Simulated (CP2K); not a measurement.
Worked example: self-consistent single point of a (111) slab of HfO2 (cut from a parent of space group no. 225; 6 atoms in the cell) in CP2K.

Computed with PBE, GPW, DZVP-MOLOPT-SR-GTH basis, GTH-PBE potentials (GTH_POTENTIALS) run with CP2K 2026.2.

The change in words: vacuum of 6 angstrom (first run: 14 Å); SURFACE_DIPOLE_CORRECTION: default → T. Reference geometry:
```xyz
6
Lattice="3.5813 0.0000 0.0000 1.7907 3.1015 0.0000 0.0000 0.0000 18.3862" Properties=species:S:1:pos:R:3 pbc="T T T"
Hf     3.5813     2.0677     7.7310
Hf     0.0000     0.0000    10.6551
O      1.7907     1.0338     7.0000
O      0.0000     0.0000     8.4620
O      3.5813     2.0677     9.9241
O      1.7907     1.0338    11.3862
```

Reference input (self-consistent single point, DFT PBE, GPW, DZVP-MOLOPT-SR-GTH basis, GTH-PBE potentials (GTH_POTENTIALS)): CUTOFF = 500 Ry; REL_CUTOFF = 50 Ry; SMEAR/METHOD = FERMI_DIRAC; ELECTRONIC_TEMPERATURE = 232.09 K; KPOINTS/SCHEME = MONKHORST-PACK 4 4 1; GAMMA_CENTERED = T; XC_FUNCTIONAL = PBE; Hf/BASIS_SET = DZVP-MOLOPT-SR-GTH-q12; Hf/POTENTIAL = GTH-PBE-q12; O/BASIS_SET = DZVP-MOLOPT-SR-GTH-q6; O/POTENTIAL = GTH-PBE-q6; METHOD = GPW. This run's input differs from it in these lines:

```diff
@@ -11,2 +11,4 @@
     POTENTIAL_FILE_NAME GTH_POTENTIALS
+    SURFACE_DIPOLE_CORRECTION T
+    SURF_DIP_DIR Z
     &QS
@@ -65,3 +67,3 @@
       B 1.79066300 3.10151900 0.00000000
-      C 0.00000000 0.00000000 18.38619200
+      C 0.00000000 0.00000000 10.38621000
       PERIODIC XYZ
@@ -70,8 +72,8 @@
       SCALED
-      Hf       0.66666700     0.66666700     0.42047800
-      Hf       0.00000000     0.00000000     0.57951600
-      O        0.33333300     0.33333300     0.38072000
-      O        0.00000000     0.00000000     0.46023600
-      O        0.66666700     0.66666700     0.53975800
-      O        0.33333300     0.33333300     0.61928000
+      Hf       0.66666700     0.66666700     0.35922600
+      Hf       0.00000000     0.00000000     0.64076300
+      O        0.33333300     0.33333300     0.28884500
+      O        0.00000000     0.00000000     0.42960800
+      O        0.66666700     0.66666700     0.57038200
+      O        0.33333300     0.33333300     0.71115500
     &END COORD
```

Output, abridged:

```
 SCF WAVEFUNCTION OPTIMIZATION

  Step     Update method      Time    Convergence         Total energy    Change

 *******************************************************************************
 *   ___                                                                       *
 *  /   \                                                                      *
 * [ABORT]                                                                     *
 *  \___/       Dipole correction needs more vacuum space above the surface    *
 *    |                                                                        *
   [... lines left out ...]
 * / \                                                    surface_dipole.F:207 *
 *******************************************************************************

 ===== Routine Calling Stack =====

            9 calc_dipsurf_potential
            8 qs_ks_build_kohn_sham_matrix
            7 rebuild_ks_matrix
            6 qs_ks_update_qs_env
            5 scf_env_do_scf_inner_loop
            4 scf_env_do_scf
            3 qs_energies
            2 qs_forces
            1 CP2K
Abort(1) on node 0 (rank 0 in comm 0): application called MPI_Abort(MPI_COMM_WORLD, 1) - process 0
```

The program stopped with an error. 

The starting cell has typed, rounded lattice constants, without a prior relaxation at this level. The slab is cut from that crystal, and its faces are unrelaxed. Its lattice was rescaled by up to half a per cent. Values carry the incompleteness of an atom-centred basis.
